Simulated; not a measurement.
Planning a run of the program on GaN (F-43m). The input:

```yaml
crystal:
  lattice:
    - [0.0, 2.2535006075, 2.2535006075]
    - [2.2535006075, 0.0, 2.2535006075]
    - [2.2535006075, 2.2535006075, 0.0]
  atoms:
    - { symbol: Ga, position: [0.0, 0.0, 0.0] }
    - { symbol: "N", position: [0.75, 0.75, 0.75] }
kpoints:
  mp_grid: { grid: [18, 18, 18] }
hamiltonian:
  xc: pbe
  pseudopotentials: { kind: paw, paw: { folder: soft_1 } }
scf:
  occupations: { method: fixed }
gw:
  n_empty_bands: 15
  ecut_chi: 110
  qp_bands: [v1, c1]
  qp_kpoints: []
  bse:
    transition_bands: [v3, c2]
    qp_source: scissors
    spin: singlet
    broadening: 0.05
    e_max: 5
    de: 0.05
    n_excitons: 8
    scissors: 1.124
```

```sh
dft run input.yaml --threads 3 --pin off --max-ram 92160MiB --backend cuda --events-out ev --progress --plain --runs-dir out --devices 1 --max-vram 13GiB
```

**Question.** Estimate wall time and host memory on 1 × NVIDIA H100 80GB HBM3 (shared by 6 runs) with 3 threads of AMD EPYC 7R13 (Zen 3), shared host.

It took 7.4 min; on shared hardware allow 3.7 min to 15 min. Peak host memory was 3.3 GiB. The sizes that set the cost: 459 plane waves a state, 195 irreducible k points, 24 bands summed, 59 plane waves in the screening, 34998 rows in the electron-hole matrix and 7 SCF cycles.

The kernel grows as the square of the matrix size, and full diagonalisation as its cube.

[Paths, hosts, dates, memory and timing lines, banners, echoed tables and standing remarks are left out of the program output.]

[Logs are printed without paths, hosts, clocks, repeated set-up lines and the standing remarks that a program may print on its own settings, such as how far it seeks lower states.]

[Runs of the session that timed out or met a known fault of the program may be left out.]

[Cells called generated may have been cut or substituted from an entry of the Crystallography Open Database or the Materials Project.]

[Hosts, paths, dates, database ids (printed as entryN), source tags and the programs' standing remarks are cut or masked in the printed files.]
